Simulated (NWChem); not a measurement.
```json
[
 {"": "A", "SMILES": "[SiH3][SiH2]N=C=O", "formula": "CH5NOSi2", "geometry optimised at": "B3LYP/6-31G* (spherical d)"},
 {"": "B", "SMILES": "O1[Si@@H]([SiH3])N=C1", "formula": "CH5NOSi2", "geometry optimised at": "B3LYP/6-31G* (spherical d)"},
 {"": "C", "SMILES": "[SiH2]1C=N[Si@@H]1O", "formula": "CH5NOSi2", "geometry optimised at": "B3LYP/6-31G* (spherical d)"},
 {"": "D", "SMILES": "N#CO[SiH2][SiH3]", "formula": "CH5NOSi2", "geometry optimised at": "B3LYP/6-31G* (spherical d)"}
]
```

Q: Rank by dipole moment, lowest first, as NWChem gives it at BLYP/def2-TZVP. Flexible species stand in one conformer each, which need not be the lowest.

A: C (0.89 D), B (1.49 D), A (2.20 D), D (4.60 D)
